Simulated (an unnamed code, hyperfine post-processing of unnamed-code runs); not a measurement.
# Fermi-contact shifts in MnInF3

Wanted: contact shifts and dipolar anisotropies of 19F and 115In in paramagnetic MnInF3 at 320 K.

Main program and level: unnamed code; DFT, r2SCAN, plane-wave PAW, default files (PAW set soft_2), collinear spin, scalar-relativistic.

## 1. The starting structure

Symmetry: R3m, No. 160, trigonal system. Conventional cell: a = 6.092 Å, b = 6.092 Å, c = 7.454 Å, α = 90.00°, β = 90.00°, γ = 120.00°. Nearest to In lie 3 F at 2.55 Å. Nearest to Mn lie 6 F at 2.12 to 2.21 Å. Nearest to F lie 2 Mn at 2.12 to 2.21 Å and 1 In at 2.55 Å. Nearest to F lie 2 Mn at 2.12 to 2.21 Å and 1 In at 2.55 Å. Farther neighbours and most contacts between anions are not listed.

The cell is a computed entry of the Materials Project; it need not be the form that is stable at ambient conditions. The run's cell holds 10 atoms, a multiple of the primitive cell, so that one ion can be reversed against another. The atoms were relaxed beforehand at this level of theory at fixed cell, with all moments parallel.

## 2. All moments parallel

The hyperfine field is read from the state with all Mn moments parallel, which stands for the saturated paramagnet.

File input.yaml:

```yaml
crystal:
  lattice:
    - [6.09211168, 3.51728232, 4.96915012]
    - [-3.04605584, 1.75864116, 2.48457506]
    - [0.0, -3.51728232, 2.48457506]
  atoms:
    - { symbol: In, position: [-0.0199636922, -0.0399287695, -0.0399287695] }
    - { symbol: In, position: [0.4800363078, -0.0399287695, -0.0399287695] }
    - { symbol: Mn, position: [0.2523304436, 0.5046625894, 0.5046625894], spin: 5.0 }
    - { symbol: Mn, position: [0.7523304436, 0.5046625894, 0.5046625894], spin: 5.0 }
    - { symbol: F, position: [0.0076012789, 0.5426366015, 0.5426366015] }
    - { symbol: F, position: [0.5076012789, 0.5426366015, 0.5426366015] }
    - { symbol: F, position: [0.2713202349, 0.0152032558, 0.5426433228] }
    - { symbol: F, position: [0.7713202349, 0.0152032558, 0.5426433228] }
    - { symbol: F, position: [0.2713202349, 0.5426433228, 0.0152032558] }
    - { symbol: F, position: [0.7713202349, 0.5426433228, 0.0152032558] }
magnetization:
  spin_polarized: true
kpoints:
  mp_grid: { grid: [3, 5, 5] }
scf:
  lower_state_search: "off"
  occupations: { method: fermi_dirac, width: 0.02 }
hamiltonian:
  xc: r2scan
output:
  efg:
    contact_densities: true
    quadrupole_moments_barn: { In: 0.772, Mn: 0.33 }
  forces: false
  write_density: true
  write_potential: true
  elf: true
  volumetric_format: npy
```

On the command line:

```bash
dft run input.yaml --threads 4 --pin off --max-ram 8192MiB --backend cpu --events-out ev --progress --plain --runs-dir out
```

Numbers of over 12 decimals in the logs are rounded to 6 here.

What it wrote:

```text
[a pick of lines, long numbers rounded; other set-up, energy and force rows are left out]
Functional definition: r2SCAN
Crystal: 10 atoms, lattice volume = 159.716 Å³
Basis set: ecut = 500 eV, 4047 PW (Γ), exchange–correlation on 256×128×128 points (64 copies of the dense FFT grid, shifted against one another)
Symmetry: 4 space group operations
Magnetic group: BNS 160.65 (UNI 1295), of the structure as read, at distance tolerance 5.4e-5 Å
k-points: 24 of 75 (time reversal used)
Functional: x = r2scan, c = r2scan; τ floored in thin density (d = 2e-4 eV/Å³)
SCF iter   1: F=-23531.658217 eV  HF=-23926.076351 eV  |F-HF|=3.94e2  |Δ(HF+E_count)|=         —  Δρ=3.85e-1 (↑1.44e-1 ↓3.85e-1)  dr2=4.27e2  dr2_τ=1.98e0  dr2_m=2.82e1  M=3.828 μB ∫|m|=4.017 μB  β_m=0.30  ethr=3.10e-3  ⟨swp⟩=6.1  Hψ=11703  notcnv=0  defer=6
preconditioner: auto → Kerker (q_TF=auto, 2.515 Å⁻¹)  [metal: Δε(μ)=0.008 eV  Ē_g=14.659 eV  σ=0.020 eV  W_gap=0.10  n_scr=38 (ndim 8)  ℏωp=26.6 eV  f_vac=0.006  D(μ)=20.36/eV (n_scr^D=296)]
SCF iter   2: F=-23890.723723 eV  HF=-23897.646209 eV  |F-HF|=6.92e0  |Δ(HF+E_count)|=    2.84e1  Δρ=5.10e-2 (↑5.10e-2 ↓4.95e-2)  dr2=9.24e0  dr2_τ=1.24e0  dr2_m=1.14e-1  M=10.000 μB ∫|m|=10.002 μB  β_m=0.30  ethr=3.10e-3  ⟨swp⟩=4.6  Hψ=8724  notcnv=0  defer=292  κ⁻¹=1.0e0(r=1)
preconditioner: auto → Resta (q_TF=auto, 2.515 Å⁻¹)  ε∞=4.0  [insulator: Δε(μ)=0.508 eV  Ē_g=14.151 eV  σ=0.020 eV  W_gap=1.00  n_scr=38 (ndim 8)  ℏωp=24.6 eV  f_vac=0.001  D(μ)=0.00/eV (n_scr^D=0)  ε∞_Penn≈4.0]
SCF iter   3: F=-23895.075502 eV  HF=-23896.913666 eV  |F-HF|=1.84e0  |Δ(HF+E_count)|=   7.33e-1  Δρ=3.21e-2 (↑2.50e-2 ↓3.21e-2)  dr2=3.34e0  dr2_τ=7.33e-2  dr2_m=1.20e-1  M=10.000 μB ∫|m|=10.013 μB  β_m=1.20  ethr=3.10e-3  ⟨swp⟩=3.4  Hψ=7001  notcnv=0  defer=308
SCF iter   4: F=-23896.378417 eV  HF=-23896.709183 eV  |F-HF|=3.31e-1  |Δ(HF+E_count)|=   2.04e-1  Δρ=1.55e-2 (↑1.47e-2 ↓1.55e-2)  dr2=1.32e0  dr2_τ=2.04e-2  dr2_m=3.31e-3  M=10.000 μB ∫|m|=10.029 μB  β_m=1.20  ethr=3.10e-3  ⟨swp⟩=3.0  Hψ=5742  notcnv=0  defer=301  κ⁻¹=1.0e0(r=1)
SCF iter   5: F=-23896.889754 eV  HF=-23896.893403 eV  |F-HF|=3.65e-3  |Δ(HF+E_count)|=   1.84e-1  Δρ=6.46e-3 (↑6.46e-3 ↓6.30e-3)  dr2=3.13e-1  dr2_τ=1.81e-3  dr2_m=8.04e-3  M=10.000 μB ∫|m|=10.034 μB  β_m=1.20  ethr=1.35e-3  ⟨swp⟩=3.4  Hψ=7052  notcnv=0  defer=276  κ⁻¹=9.2e-2(r=2)
SCF iter   6: F=-23896.959712 eV  HF=-23896.954078 eV  |F-HF|=5.63e-3  |Δ(HF+E_count)|=   6.07e-2  Δρ=4.23e-3 (↑4.02e-3 ↓4.23e-3)  dr2=9.66e-2  dr2_τ=8.16e-4  dr2_m=6.44e-3  M=10.000 μB ∫|m|=10.033 μB  β_m=1.20  ethr=3.20e-4  ⟨swp⟩=3.0  Hψ=6114  notcnv=0  defer=276  κ⁻¹=6.3e-2(r=3)
SCF iter   7: F=-23896.975982 eV  HF=-23896.984061 eV  |F-HF|=8.08e-3  |Δ(HF+E_count)|=   3.00e-2  Δρ=2.09e-3 (↑2.09e-3 ↓1.96e-3)  dr2=2.11e-2  dr2_τ=1.60e-4  dr2_m=2.83e-4  M=10.000 μB ∫|m|=10.032 μB  β_m=1.20  ethr=9.85e-5  ⟨swp⟩=3.3  Hψ=6626  notcnv=0  defer=276  κ⁻¹=7.5e-3(r=4)
SCF iter   8: F=-23896.977492 eV  HF=-23896.978798 eV  |F-HF|=1.31e-3  |Δ(HF+E_count)|=   5.26e-3  Δρ=1.18e-3 (↑1.18e-3 ↓1.16e-3)  dr2=6.61e-3  dr2_τ=6.56e-5  dr2_m=2.49e-5  M=10.000 μB ∫|m|=10.033 μB  β_m=1.20  ethr=2.15e-5  ⟨swp⟩=2.5  Hψ=5207  notcnv=0  defer=273  κ⁻¹=1.7e-3(r=5)
SCF iter   9: F=-23896.979265 eV  HF=-23896.977898 eV  |F-HF|=1.37e-3  |Δ(HF+E_count)|=   9.00e-4  Δρ=4.39e-4 (↑4.06e-4 ↓4.39e-4)  dr2=6.46e-4  dr2_τ=1.37e-5  dr2_m=3.27e-6  M=10.000 μB ∫|m|=10.032 μB  β_m=1.20  ethr=6.75e-6  ⟨swp⟩=2.6  Hψ=5419  notcnv=0  defer=273  κ⁻¹=2.3e-4(r=6)
SCF iter  10: F=-23896.979649 eV  HF=-23896.979139 eV  |F-HF|=5.10e-4  |Δ(HF+E_count)|=   1.24e-3  Δρ=2.75e-4 (↑2.75e-4 ↓2.49e-4)  dr2=1.65e-4  dr2_τ=3.40e-6  dr2_m=9.43e-7  M=10.000 μB ∫|m|=10.032 μB  β_m=1.20  ethr=6.60e-7  ⟨swp⟩=2.5  Hψ=5855  notcnv=0  defer=273  κ⁻¹=7.6e-5(r=7)
SCF iter  11: F=-23896.979728 eV  HF=-23896.979586 eV  |F-HF|=1.42e-4  |Δ(HF+E_count)|=   4.47e-4  Δρ=1.78e-4 (↑1.78e-4 ↓1.64e-4)  dr2=7.26e-5  dr2_τ=1.54e-6  dr2_m=4.45e-7  M=10.000 μB ∫|m|=10.032 μB  β_m=1.20  ethr=1.68e-7  ⟨swp⟩=2.1  Hψ=5579  notcnv=0  defer=273  κ⁻¹=8.1e-6(r=8)
SCF iter  12: F=-23896.979953 eV  HF=-23896.979953 eV  |F-HF|=2.35e-7  |Δ(HF+E_count)|=   3.67e-4  Δρ=4.07e-5 (↑4.07e-5 ↓3.60e-5)  dr2=5.55e-6  dr2_τ=9.77e-8  dr2_m=2.12e-7  M=10.000 μB ∫|m|=10.032 μB  β_m=1.20  ethr=7.41e-8  ⟨swp⟩=2.0  Hψ=5570  notcnv=0  defer=273  κ⁻¹=4.1e-6(r=8)
SCF iter  13: F=-23896.979954 eV  HF=-23896.979952 eV  |F-HF|=1.21e-6  |Δ(HF+E_count)|=   1.01e-6  Δρ=2.05e-5 (↑1.94e-5 ↓2.05e-5)  dr2=1.52e-6  dr2_τ=4.19e-8  dr2_m=2.40e-8  M=10.000 μB ∫|m|=10.032 μB  β_m=1.20  ethr=5.67e-9  ⟨swp⟩=2.2  Hψ=4330  notcnv=0  defer=273  κ⁻¹=3.1e-6(r=8)
SCF iter  14: F=-23896.979955 eV  HF=-23896.979954 eV  |F-HF|=1.03e-6  |Δ(HF+E_count)|=   1.19e-6  Δρ=9.89e-6 (↑9.89e-6 ↓9.27e-6)  dr2=2.69e-7  dr2_τ=6.11e-9  dr2_m=1.85e-9  M=10.000 μB ∫|m|=10.032 μB  β_m=1.20  ethr=1.56e-9  ⟨swp⟩=2.0  Hψ=5211  notcnv=0  defer=273  κ⁻¹=2.5e-6(r=8)
SCF iter  15: F=-23896.979955 eV  HF=-23896.979955 eV  |F-HF|=5.83e-8  |Δ(HF+E_count)|=   1.19e-6  Δρ=7.27e-6 (↑7.27e-6 ↓3.70e-6)  dr2=1.10e-7  dr2_τ=1.40e-9  dr2_m=8.07e-9  M=10.000 μB ∫|m|=10.032 μB  β_m=1.20  ethr=1.02e-10  ⟨swp⟩=10.8  Hψ=13581  notcnv=0  κ⁻¹=1.1e-6(r=8)
SCF iter  16: F=-23896.979955 eV  HF=-23896.979955 eV  |F-HF|=1.29e-8  |Δ(HF+E_count)|=   2.45e-8  Δρ=2.46e-6 (↑2.46e-6 ↓2.31e-6)  dr2=3.37e-8  dr2_τ=3.33e-10  dr2_m=4.32e-10  M=10.000 μB ∫|m|=10.032 μB  β_m=1.20  ethr=1.02e-10  ⟨swp⟩=2.5  Hψ=6841  notcnv=0  κ⁻¹=1.8e-6(r=8)
SCF iter  17: F=-23896.979955 eV  HF=-23896.979955 eV  |F-HF|=7.67e-9  |Δ(HF+E_count)|=   1.63e-8  Δρ=1.03e-6 (↑1.03e-6 ↓1.02e-6)  dr2=7.13e-9  dr2_τ=6.44e-11  dr2_m=1.21e-11  M=10.000 μB ∫|m|=10.032 μB  ethr=3.44e-11  ⟨swp⟩=2.1  Hψ=5963  notcnv=0
SCF 1 converged in 17 iterations: F = -23896.979955 eV  dr2 = 7.13e-9
SCF converged after 17 iterations
Magnetization: 10.0000 μB (54.0000 up, 44.0000 down)
Absolute magnetization: 10.0315 μB (∫|ρ↑−ρ↓|, with the PAW one-centre terms)
Per-site moments (μB) at R_I (Å): [(-0.00179169, 1.052950), (-0.00179169, 1.052950), (4.261695, 0.874757), (4.261695, 0.874757), (0.058636, 0.874757), (0.058636, 0.874757), (0.058642, 0.874761), (0.058642, 0.874761), (0.058642, 0.874761), (0.058642, 0.874761)]
Free energy (F): -23896.979955 eV
Fermi energy:    7.397014 eV
--- PAW observables at the nuclei: V_zz in 10²¹ V/m², potentials from the cell's mean, atoms counted from 1 ---
  atom   1  In V_zz =    -6.058971   η = 0.0006   by run symmetry: allowed   C_q = -113.1021 MHz
            electrostatic potential = -7935.932023 V   contact ρ = 1132436.239237 e/Å³   contact ρ_s (e/Å³): all electrons -0.612113, valence -0.593246
  atom   2  In V_zz =    -6.058971   η = 0.0006   by run symmetry: allowed   C_q = -113.1021 MHz
            electrostatic potential = -7935.932023 V   contact ρ = 1132436.239237 e/Å³   contact ρ_s (e/Å³): all electrons -0.612113, valence -0.593246
  atom   3  Mn V_zz =    +0.712551   η = 0.0011   by run symmetry: allowed   C_q = +5.6857 MHz
            electrostatic potential = -3026.792192 V   contact ρ = 87681.785681 e/Å³   contact ρ_s (e/Å³): all electrons -4.051825, valence +6.530345
  atom   4  Mn V_zz =    +0.712551   η = 0.0011   by run symmetry: allowed   C_q = +5.6857 MHz
            electrostatic potential = -3026.792192 V   contact ρ = 87681.785681 e/Å³   contact ρ_s (e/Å³): all electrons -4.051825, valence +6.530345
  atom   5  F  V_zz =    +5.827288   η = 0.4346   by run symmetry: allowed
            electrostatic potential = -738.339002 V   contact ρ = 3120.977731 e/Å³   contact ρ_s (e/Å³): all electrons +0.984928, valence +1.152780
  atom   6  F  V_zz =    +5.827288   η = 0.4346   by run symmetry: allowed
            electrostatic potential = -738.339002 V   contact ρ = 3120.977731 e/Å³   contact ρ_s (e/Å³): all electrons +0.984928, valence +1.152780
  atom   7  F  V_zz =    +5.826867   η = 0.4347   by run symmetry: allowed
            electrostatic potential = -738.339060 V   contact ρ = 3120.977030 e/Å³   contact ρ_s (e/Å³): all electrons +0.985267, valence +1.153134
  atom   8  F  V_zz =    +5.826867   η = 0.4347   by run symmetry: allowed
            electrostatic potential = -738.339060 V   contact ρ = 3120.977030 e/Å³   contact ρ_s (e/Å³): all electrons +0.985267, valence +1.153134
  atom   9  F  V_zz =    +5.826867   η = 0.4347   by run symmetry: allowed
            electrostatic potential = -738.339060 V   contact ρ = 3120.977030 e/Å³   contact ρ_s (e/Å³): all electrons +0.985267, valence +1.153134
  atom  10  F  V_zz =    +5.826867   η = 0.4347   by run symmetry: allowed
            electrostatic potential = -738.339060 V   contact ρ = 3120.977030 e/Å³   contact ρ_s (e/Å³): all electrons +0.985267, valence +1.153134
--- Band table (eV; the first three rows and the last of 48) ---
  k-point 0 ↑: bands = ["-78.1461", "-78.1461", "-45.6580", "-45.6575", "-45.6432", "-45.6423", "-45.6423", "-45.6422", "-18.6451", "-18.5247", "-18.3238", "-18.2630", "-18.2630", "-18.2602", "-7.7321", "-7.7226", "-7.7226", "-7.7117", "-7.6915", "-7.6842", "-7.6842", "-7.6835", "-7.6760", "-7.6679", "-0.4956", "-0.1502", "0.0953", "0.1558", "0.1558", "0.3755", "0.3759", "1.1135", "1.2271", "1.3942", "1.4377", "1.499 [...]
  k-point 1 ↑: bands = ["-78.1461", "-78.1460", "-45.6581", "-45.6576", "-45.6433", "-45.6426", "-45.6425", "-45.6423", "-18.6091", "-18.4928", "-18.3220", "-18.2784", "-18.2719", "-18.2620", "-7.7267", "-7.7265", "-7.7170", "-7.7120", "-7.6869", "-7.6859", "-7.6827", "-7.6816", "-7.6773", "-7.6679", "-0.5453", "-0.2427", "-0.1562", "0.0987", "0.2182", "0.2478", "0.4037", "0.9556", "1.0369", "1.2046", "1.3832", "1.43 [...]
  k-point 2 ↑: bands = ["-78.1461", "-78.1460", "-45.6584", "-45.6579", "-45.6436", "-45.6431", "-45.6426", "-45.6423", "-18.5393", "-18.4284", "-18.3191", "-18.3149", "-18.3032", "-18.2604", "-7.7315", "-7.7201", "-7.7121", "-7.7120", "-7.6905", "-7.6850", "-7.6831", "-7.6770", "-7.6698", "-7.6642", "-0.7387", "-0.4598", "-0.3481", "-0.0216", "0.1155", "0.3476", "0.4186", "0.4908", "0.9819", "1.1242", "1.1599", "1.2 [...]
  k-point 23 ↓: bands = ["-71.5446", "-71.5446", "-39.0991", "-39.0985", "-39.0773", "-39.0764", "-39.0763", "-39.0761", "-18.4169", "-18.3645", "-18.1657", "-18.1465", "-18.1451", "-18.1445", "-7.7201", "-7.7200", "-7.7187", "-7.7119", "-7.6854", "-7.6838", "-7.6835", "-7.6767", "-7.6766", "-7.6759", "-0.2447", "-0.0204", "0.2401", "0.3441", "0.5589", "0.6489", "0.6521", "0.9428", "1.1613", "1.2927", "1.3080", "1.39 [...]
```

Elapsed: 45 s, on 4 threads of Arm Neoverse V2, shared host; peak memory 1.1 GiB; 2.9 min of CPU time.

The cell holds 10.00 μB on 2 Mn, so S = 2.50. The contact field is B = (2μ₀/3) μB ρ_s, 7.769 T for 1 e/Å³, and A_iso = γB/(2πS) sums over all ions. The valence part leaves out the polarisation of the shells that the files keep in the core (H has none; for Li and Na most or all inner electrons count as valence):

```tsv
site	atom	atoms in cell	links to Mn	field (T)	valence part (T)	A_iso (MHz)
F	5	6	bonded to 2 Mn at 2.12 to 2.21 Å	7.65	8.96	123
In	1	2	7 Mn through links of 85 to 93° (15) and 102° (3)	-4.76	-4.61	-17.9
```

Spin density in the ac plane at fractional y = 0.505, with atoms of Mn and F within 0.2 Å of it.

Ten even steps from '0' (0.0 e/Å³) to '9' (8.2 e/Å³), each cell a mean:
```
000000000000000000000000
000000000000000000000000
000000000000000000000000
000000000000000000000000
000002410000000002410000
000016940000000016940000
000003620000000003620000
000000100000000000100000
000000000000000000000000
000000000000000000000000
000000000000000000000000
000000000000000000000000
```
Columns run along a (8.6 Å), rows up along c (4.3 Å). Atoms in or near the plane, at fractional coordinates: Mn at (0.25, 0.50), Mn at (0.75, 0.50), F at (0.01, 0.54), F at (0.51, 0.54), F at (0.27, 0.02), F at (0.77, 0.02).

## 3. Reversing single moments

Above the ordering point the moments are not free: their couplings set the Weiss constant, which scales every shift. Reversing one ion measures these couplings, and shows at once how much of each shift that ion sends.

input.yaml, as its differences from that of step 2:

```diff
@@ -8,4 +8,4 @@
     - { symbol: In, position: [0.4800363078, -0.0399287695, -0.0399287695] }
-    - { symbol: Mn, position: [0.2523304436, 0.5046625894, 0.5046625894], spin: 5.0 }
-    - { symbol: Mn, position: [0.7523304436, 0.5046625894, 0.5046625894], spin: 5.0 }
+    - { symbol: Mn, position: [0.2523304436, 0.5046625894, 0.5046625894], spin: -4.3 }
+    - { symbol: Mn, position: [0.7523304436, 0.5046625894, 0.5046625894], spin: 4.3 }
     - { symbol: F, position: [0.0076012789, 0.5426366015, 0.5426366015] }
@@ -30,5 +30 @@
   forces: false
-  write_density: true
-  write_potential: true
-  elf: true
-  volumetric_format: npy
```

What it wrote:

```text
[a pick of lines, long numbers rounded; other set-up, energy and force rows are left out]
[...]
atom   1  In V_zz =    -6.056827   η = 0.0034   by run symmetry: allowed   C_q = -113.0621 MHz
[...]
atom   2  In V_zz =    -6.056827   η = 0.0034   by run symmetry: allowed   C_q = -113.0621 MHz
[...]
atom   3  Mn V_zz =    +0.709024   η = 0.0053   by run symmetry: allowed   C_q = +5.6576 MHz
[...]
atom   4  Mn V_zz =    +0.709024   η = 0.0053   by run symmetry: allowed   C_q = +5.6576 MHz
[...]
atom   5  F  V_zz =    +5.905351   η = 0.4291   by run symmetry: allowed
[...]
atom   6  F  V_zz =    +5.905351   η = 0.4291   by run symmetry: allowed
[...]
atom   7  F  V_zz =    +5.870482   η = 0.4310   by run symmetry: allowed
[...]
atom   8  F  V_zz =    +5.870482   η = 0.4310   by run symmetry: allowed
[...]
atom   9  F  V_zz =    +5.870482   η = 0.4310   by run symmetry: allowed
[...]
atom  10  F  V_zz =    +5.870482   η = 0.4310   by run symmetry: allowed
[...]
```

Run time: 23 s. Hardware: 4 threads; peak memory 1 GiB; 90 s of CPU time.

The parallel state has -23896.9800 eV at zero smearing. Each flip reverses one ion with all its periodic images. It gives an energy and, by half the change of the contact field, the share of that set of ions in each shift at 320 K (ppm; atoms of one site can get unlike shares):

```tsv
atom reversed	energy (eV)	change (meV)	F	In
Mn3	-23897.0009	-21.0	572 / 18700 / 18800 / 36900	-12900 / -10400
```

In mean-field theory Θ = ΔE (S + 1) / (6 S k_B): Θ = -57 K. Couplings between an ion and its own images are missing, and in this cell images lie no farther than 1.2 times the shortest distance between magnetic ions, so couplings that may matter are lost and this Θ is not relied on. Θ = 0 is used for the shifts.

## 4. The ladder of functionals

Spin transfer to the ligands hangs on how far the functional delocalises the open shell, so other levels show how much the fields depend on it.

Contact fields (T) with all moments parallel; times on 4 threads of Arm Neoverse V2, shared host. Each level takes the cutoff that its files ask for.

```tsv
level	moment (μB)	time	F	In
r2SCAN	10.00	45 s	7.65	-4.76
PBEsol +U Mn 5 eV	10.00	17 s	5.63	-4.42
PBEsol +U Mn 3 eV	10.00	21 s	6.19	-4.13
```

## 5. From fields to shifts

The shift is δ = B · g μB (S + 1) / (3 k_B (T − Θ)) with g = 2; at 320 K and Θ = 0 K one tesla gives 4898 ppm. The anisotropy is a sum over point dipoles on the Mn ions, scaled alike; on atoms bound to Mn, spin in their own p shell adds an anisotropy that this leaves out.

```tsv
site	nucleus	δ_iso (ppm)	with the calculated Θ	reduced anisotropy (ppm)	asymmetry
F	19F	37500	31800	8270	0.02
In	115In	-23300	-19800	91	0.00
```

The reduced anisotropy is δ_zz − δ_iso, with zz the principal value farthest from δ_iso. The Weiss constant adds its own doubt: exchange couplings from semilocal functionals can miss even their sign, and a Θ lower by 100 K would lower every shift by 24 %.

## 6. A run that failed

One trial run was spoilt on purpose (a value of the wrong type).

input.yaml, as its differences from that of step 3:

```diff
@@ -8,4 +8,4 @@
     - { symbol: In, position: [0.4800363078, -0.0399287695, -0.0399287695] }
-    - { symbol: Mn, position: [0.2523304436, 0.5046625894, 0.5046625894], spin: -4.3 }
-    - { symbol: Mn, position: [0.7523304436, 0.5046625894, 0.5046625894], spin: 4.3 }
+    - { symbol: Mn, position: [0.2523304436, 0.5046625894, 0.5046625894], spin: 5.0 }
+    - { symbol: Mn, position: [0.7523304436, 0.5046625894, 0.5046625894], spin: 5.0 }
     - { symbol: F, position: [0.0076012789, 0.5426366015, 0.5426366015] }
@@ -17,3 +17,3 @@
 magnetization:
-  spin_polarized: true
+  spin_polarized: [1, 2]
 kpoints:
@@ -23,2 +23,3 @@
   occupations: { method: fermi_dirac, width: 0.02 }
+  max_iter: 60
 hamiltonian:
@@ -29,2 +30,2 @@
     quadrupole_moments_barn: { In: 0.772, Mn: 0.33 }
-  forces: false
+  forces: true
```

What it wrote:

```text
Error: YAML parse error: error: line 18 column 19: expected string scalar
  --> <input>:18:19
   |
16 |     - { symbol: F, position: [0.7713202349, 0.5426433228, 0.0152032558] }
17 | magnetization:
18 |   spin_polarized: [1, 2]
   |                   ^ expected string scalar
19 | kpoints:
20 |   mp_grid: { grid: [3, 5, 5] }
   |
```

Run time: 0.02 s. Hardware: 4 threads; peak memory 0.02 GiB.

The program refused it. It gives no fields.

## 7. Summary of results

```json
{
 "spin of Mn": "2.50",
 "Weiss constant, mean field (rough, not used)": "-57 K",
 "19F contact shift at 320 K, Θ = 0 K": "37500 ppm",
 "115In contact shift at 320 K, Θ = 0 K": "-23300 ppm"
}
```

**Reading.** At 320 K the Mn moments shift 19F on F by 37500 ppm and 115In on In by -23300 ppm, scaled with a pure Curie law. No measured Weiss constant is at hand, and the one from single flips is too rough to scale with, so the shifts are given for a pure Curie law; each 30 K of Θ would move them by about 9 %. The flip reverses only 2 of the 6 nearest couplings; if all are alike and farther ones are small, Θ would be near -170 K, and at 320 K every shift would be 0.65 times the value at Θ = 0. The calculated Θ of -57 K would multiply them by 0.85. Over the levels shown that keep the moment, the field at F runs from 5.63 T (PBEsol +U Mn 5 eV) to 7.65 T (r2SCAN). 1 further run of this session (trial settings, or flips that did not finish) is not shown. All this holds only well above the ordering temperature and the strongest exchange, neither of which is computed. The orbital (chemical) shift and the pseudocontact shift from g anisotropy are not included. For anions bound to the magnetic ion the point-dipole anisotropy lacks the spin in their own p orbitals, and their lines are broad and relax fast. The dipole sum is for a spherical crystallite; bulk susceptibility, which broadens real lines, and quadrupolar couplings are left out.

[Logs are printed without paths, hosts, clocks, repeated set-up lines and the standing remarks that a program may print on its own settings, such as how far it seeks lower states.]

[Hosts, paths, dates, database ids (printed as entryN), source tags and the programs' standing remarks are cut or masked in the printed files.]
